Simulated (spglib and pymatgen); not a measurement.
Na₆Sn₂S₇ structure problem

Space group C2/c (No. 15); a = 9.427 Å, b = 10.712 Å, c = 15.154 Å, α = γ = 90.00°, β = 105.46°

| atom | site | symmetry | x | y | z |
|---|---|---|---|---|---|
| Na | 8f | 1 | 0.0975 | 0.1436 | 0.5736 |
| Na | 8f | 1 | 0.2710 | 0.2296 | 0.1364 |
| Na | 4e | 2 | 0.0000 | 0.4317 | 0.2500 |
| Na | 4b | -1 | 0.0000 | 0.5000 | 0.0000 |
| Sn | 8f | 1 | 0.1596 | 0.0887 | 0.3641 |
| S | 8f | 1 | 0.0420 | 0.2714 | 0.3971 |
| S | 8f | 1 | 0.2958 | 0.4376 | 0.0151 |
| S | 8f | 1 | 0.3770 | 0.1346 | 0.3199 |
| S | 4e | 2 | 0.0000 | 0.0465 | 0.7500 |

**Question.** Which reflections appear in the electron diffraction pattern down [100]?

**Answer.** one of each Friedel pair, out to 0.40 1/Å (kinematic intensities, thin crystal, no double diffraction; above 0.5 % of the strongest):

```
hkl     g (1/Å)  d (Å)  I (%)
------  -------  -----  -----
002       0.137  7.303    0.8
020       0.187  5.356    8.0
021       0.199  5.028     31
0 2 -1    0.199  5.028     31
004       0.274  3.652     36
023       0.278  3.603    1.1
0 2 -3    0.278  3.603    1.1
024       0.331  3.017     47
0 2 -4    0.331  3.017     47
040       0.373  2.678    7.1
041       0.380  2.634    1.1
0 4 -1    0.380  2.634    1.1
025       0.390  2.565    100
0 2 -5    0.390  2.565    100
042       0.398  2.514    4.8
0 4 -2    0.398  2.514    4.8
```

Structure: Materials Project mp-4907, relaxed with DFT. Worked out with spglib and pymatgen to 0.01 Å.
